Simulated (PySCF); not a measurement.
C3H8ClGe (SMILES [CH2][Ge]([CH3])([CH3])[Cl]), doublet, geometry from GFN2-xTB. Base run: DF-B3LYP/6-311G** run with PySCF.

Here is a job for PySCF.
```python
from pyscf import gto, scf, dft

mol = gto.Mole()
mol.atom = '''
    C    -0.683058    1.771764   -0.778812
    Ge   -0.073933    0.028194   -0.258142
    C     1.574757   -0.537788   -1.237480
    C    -1.485424   -1.373487   -0.456514
    Cl    0.426435    0.129532    1.806013
    H    -0.720444    2.597804   -0.091916
    H    -1.007504    1.985729   -1.780794
    H     2.381282    0.166228   -1.058179
    H     1.887664   -1.519139   -0.893913
    H     1.383060   -0.584334   -2.304310
    H    -1.096601   -2.335045   -0.135206
    H    -2.350207   -1.128026    0.151938
    H    -1.798429   -1.450397   -1.492470
'''
mol.basis = '6-311g**'
mol.charge = 0
mol.spin = 1
mol.verbose = 4
mol.build()

mf = dft.UKS(mol)
mf.xc = 'b3lyp'
mf = mf.density_fit(auxbasis='def2-universal-jkfit')
mf.kernel()
```

Variants of this job, named by their change:

| change | ΔE vs base (µEh) | grid points | electrons on the grid | outcome |
|---|---|---|---|---|
| base | 0.0 | 160344 | 74.99999 | converged |
| grids.radi_method = delley | 31.2 | 171392 | 74.99999 | converged |
| grids.atom_grid = (99, 590) | -2.1 | 418152 | 75.00000 | converged |
| grids.atom_grid = (150, 974) | -2.0 | 1044304 | 75.00000 | converged |
| grids.atom_grid = (75, 302) | -5.0 | 187752 | 75.00002 | converged |
| grids.atom_grid = (50, 194) | -35.2 | 85336 | 74.99993 | converged |
| grids.radi_method = mura_knowles | -0.5 | 152360 | 74.99999 | converged |
| grids.prune = dft.gen_grid.sg1_prune | - | - | - | input refused |
| grids.level = 1 | 36.9 | 49048 | 74.99992 | converged |
| grids.atom_grid = (30, 110) | 1383 | 31992 | 74.99889 | converged |
| grids.prune = dft.gen_grid.treutler_prune | 6.8 | 142200 | 74.99998 | converged |

Open shells are given as the SCF converged; they aren't shown to be the lowest states, and a large step between rows can be another state.

- grids.prune = dft.gen_grid.sg1_prune: ended with `IndexError: index 32 is out of bounds for axis 0 with size 19`
